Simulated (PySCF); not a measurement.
Computed properties of Zn(Br)(GeH3) (BrGeH₃Zn), SMILES [GeH3][Zn][Br]

BrGeH3Zn, SMILES [GeH3][Zn][Br]. Coordinates come from a ωB97X-D3(BJ)/def2-SVP optimisation. The structure was generated by enumeration; whether it is a known compound was not checked. One conformer was computed; it need not be the lowest. All values are computed for the isolated molecule unless a solvent is named; none is compared with measurement here.

**Structure.** The optimised structure has C3v symmetry. All 12 harmonic modes at ωB97X-D3(BJ)/def2-SVP (PySCF) are real, so it is a minimum. With heavy atoms numbered as in [Zn:1]([Br:2])[GeH3:3], the shortest bond between them is Zn1–Br2 at 2.247 Å and the longest Zn1–Ge3 at 2.368 Å.

**Vibrations.** The strongest infrared lines (harmonic, unscaled, degenerate partners summed) lie at 2173 cm⁻¹ (356 km/mol, H 100 %), 816 cm⁻¹ (260 km/mol, H 97 %), 909 cm⁻¹ (70 km/mol, H 99 %). The softest mode is at 71 cm⁻¹ and the zero-point energy is 15.3 kcal/mol.

**Electronic structure.** ωB97X/def2-TZVPD (PySCF) places the frontier levels at -10.31 and 0.59 eV, a gap of 10.90 eV, and gives a dipole moment of 1.84 D and a mean polarisability of 84.3 bohr³. PBE/def2-TZVPD (PySCF) at the same geometry gives -7.07 and -1.80 eV, so its gap is 5.63 eV narrower. An orbital gap is neither the optical nor the fundamental gap.

**Excitations.** TDA-CAM-B3LYP/def2-SVPD (PySCF) has S1 at 6.07 eV (204 nm, f = 0.042, weak); the most intense of the 10 singlets computed lies at 7.05 eV (f = 0.66). Strengths of degenerate partners are summed. T1 (TDA) is at 5.27 eV, 0.80 eV under S1. TDA-PBE/def2-SVPD (PySCF) puts S1 at 5.32 eV. No vertical singlet excitation falls in the visible range (under 3.1 eV).

**NMR.** GIAO shifts at HF/pcSseg-1 (PySCF) (non-relativistic, atoms alike by connectivity averaged): ¹H at 3.3 ppm against TMS. Without spin–orbit terms, shifts of atoms bonded to Cl or Br come out too high.
